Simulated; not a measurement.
A set of cells, compared by their band gap.

Cell A: Si (diamond, Fd-3m), 2 atoms in the cell, k-point mesh 10×10×10 on the run's own vectors.
```
CELL_PARAMETERS angstrom
      0.00000     2.73485     2.73485
      2.73485     0.00000     2.73485
      2.73485     2.73485     0.00000
ATOMIC_POSITIONS crystal
  Si 0.75000 0.75000 0.75000
  Si 0.50000 0.50000 0.50000
```

Cell B: Si (I4/mmm), 2 atoms in the cell; this is a structure built by hand that this text hasn't matched to a measured one, k-point mesh 12×12×12 on the run's own vectors.
```xyz
2
Lattice="3.3766 0.0000 0.0000 0.0000 3.3766 0.0000 -1.6883 -1.6883 3.0914" Properties=species:S:1:pos:R:3 pbc="T T T"
Si     1.6883     1.6883     1.9089
Si     0.0000     0.0000     1.1826
```

Computed with an electronic-structure code (plane waves, PAW), its PAW set soft_1, cutoff 500 eV. The structures are at rest with PBE; other levels are single points on them. Neutral cells; Fermi-Dirac smearing of at most 0.05 eV in the solids, energies taken to zero width. The lattices are those relaxed with PBE, so at other levels the solids can be strained. A dispersion term ran beside these levels; it doesn't touch the electrons. Gaps are highest filled to lowest empty Kohn-Sham level on the run's k-point mesh, states of defects and surfaces included; edges off the mesh make the true gap smaller, and under 0.08 eV counts as none; a gap is called direct where the least direct separation is within 0.02 eV of it.

Task: Give the band gap (eV) at the level r2SCAN, cell by cell.

Result: 
```json
[
 {"cell": "A", "r2SCAN": "0.80 (indirect)"},
 {"cell": "B", "r2SCAN": "none"}
]
```

With r2SCAN the value of A exceeds that of B by 0.8 eV.

The program is a first-principles code.
